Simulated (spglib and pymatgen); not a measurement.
## K3Dy(AsS4)2: a form to analyse

Space group C2/c (No. 15); a = 10.586 Å, b = 18.958 Å, c = 9.022 Å, α = 90.00°, β = 117.61°, γ = 90.00°

```
atom  site  symmetry       x       y       z
----  ----  --------  ------  ------  ------
K       4e         2  0.0000  0.7384  0.2500
K       4b        -1  0.0000  0.5000  0.0000
K       4e         2  0.0000  0.0045  0.7500
Dy      4e         2  0.0000  0.2434  0.2500
As      8f         1  0.2202  0.1229  0.6005
S       8f         1  0.2981  0.1735  0.4390
S       8f         1  0.0103  0.1455  0.0241
S       8f         1  0.2527  0.0104  0.6259
S       8f         1  0.1762  0.3231  0.1559
```

Q: List the spots of the zero-order Laue zone for the beam along [110].

A: one of each Friedel pair, out to 0.42 1/Å (kinematic intensities, thin crystal, no double diffraction; above 0.5 % of the strongest):

```csv
hkl,g (1/Å),d (Å),I (%)
1 -1 0,0.119,8.408,5.2
1 -1 -1,0.132,7.574,92
1 -1 1,0.205,4.871,2.0
2 -2 -1,0.218,4.588,45
1 -1 -2,0.228,4.385,9.1
2 -2 0,0.238,4.204,18
2 -2 -2,0.264,3.787,15
2 -2 1,0.311,3.212,16
1 -1 2,0.319,3.140,41
3 -3 -1,0.325,3.073,12
3 -3 -2,0.340,2.939,100
1 -1 -3,0.343,2.913,0.5
3 -3 0,0.357,2.803,52
3 -3 -3,0.396,2.525,27
2 -2 2,0.411,2.435,49
3 -3 1,0.424,2.357,4.2
```

The structure is the DFT-relaxed one (GGA, GGA+U or r2SCAN) of Materials Project entry mp-866661. Analysis: spglib and pymatgen, 0.01 Å.
